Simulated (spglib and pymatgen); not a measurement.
## Sr(CaSi$_{3}$)$_{2}$ structure problem

The cell below is in an arbitrary setting: basis, origin, orientation and order of atoms are not standard.

```xyz
9
Lattice="5.6723 -1.9847 8.3218 0.4301 0.0000 -8.3218 11.7746 0.0000 8.3218" Properties=species:S:1:pos:R:3 pbc="T T T"
Ca    10.9805    -0.5681     5.5282
Ca     3.0532    -0.5681     2.7768
Si     6.0014    -0.5681     3.5089
Si     2.2403    -0.5681    -2.1553
Si     4.1812    -0.5681    -0.7153
Si    12.2235    -0.5681     2.1385
Si     8.0323    -0.5681     4.7961
Si    10.2825    -0.5681     0.6984
Sr     7.2319    -0.5681    -0.0084
```

### Question
Determine the space group and list the independent atoms.

### Answer
Monoclinic, point group 2/m, Pearson symbol mS18; the primitive cell holds 9 atoms. Sites, in one of the equivalent choices of origin:

Space group C2/m (No. 12); a = 12.2047 Å, b = 3.9694 Å, c = 8.3329 Å, α = 90.00°, β = 92.96°, γ = 90.00°

```
atom  site  symmetry       x       y       z
----  ----  --------  ------  ------  ------
Sr      2b       2/m  0.0000  0.5000  0.0000
Ca      4i         m  0.1694  0.0000  0.3347
Si      4i         m  0.0819  0.0000  0.7420
Si      4i         m  0.4141  0.0000  0.4227
Si      4i         m  0.2530  0.5000  0.0849
```

Coordinates from mp-1218893 of the Materials Project (computed, not measured). Analysis: spglib and pymatgen, 0.01 Å.
